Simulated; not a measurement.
Job for the program: U-B2PLYP/def2-TZVPP on SiF-, 2S+1 = 3, a spin state set in the input, which need not be the lowest, a point of a bond scan (R = 1.708 Å). Charge -1.

Input for the program:
```yaml
crystal:
  periodic: [false, false, false]
  atoms:
    - {symbol: F, position_ang: [0.00000000, 0.00000000, 0.00000000]}
    - {symbol: Si, position_ang: [0.00000000, 0.00000000, 1.70766600]}
basis:
  gaussian:
    orbitals: def2-TZVPP
    pivot_positions_ang: [[0.00000000, 0.00000000, 0.00000000], [0.00000000, 0.00000000, 1.70766600]]
hamiltonian:
  xc: {name: B2PLYP}
total_charge: -1
magnetization: {spin_polarized: true, initial_magnetization: 2}
correlation: {electrons: valence}
output: {orbitals: {seedname: ./end}}
```

Program output:

```
WARN dft: RAYON_NUM_THREADS=2 ignored (pool sized by the plan → 2); use --threads N
Functional definition: B2PLYP
integrals: 0.03 GiB planned
503 factors; integrals over basis functions are off by at most 3.4e-4 eV
mean field: 0.21 GiB planned
mean field evaluation 1: about -10579.2830 eV, gradient 4.7e1 eV
mean field evaluation 2: about -10579.4272 eV, gradient 4.6e1 eV
mean field evaluation 4: about -10587.7462 eV, gradient 8.0e0 eV
mean field evaluation 8: about -10588.0489 eV, gradient 2.0e-1 eV
mean field evaluation 16: about -10588.0493 eV, gradient 4.5e-4 eV
mean field -10588.04933505 eV, -389.1036362254 hartree, gradient 5.0e-6 eV, S^2 2.014269; 0 other end points of the search recorded, 0 dependent functions left out
6 core orbitals not correlated
reference -10588.04944893 eV, -389.1036404104 hartree; 7, 5 occupied and 60, 62 virtual orbitals, 503 factors
second order -11.05810280 eV of doubles, -0.00000000 eV of singles
Total energy: -10591.03513668 eV, -389.2133624117 hartree
```

The calculation finished and met its thresholds.

Cost: roughly 2.1 core-seconds.
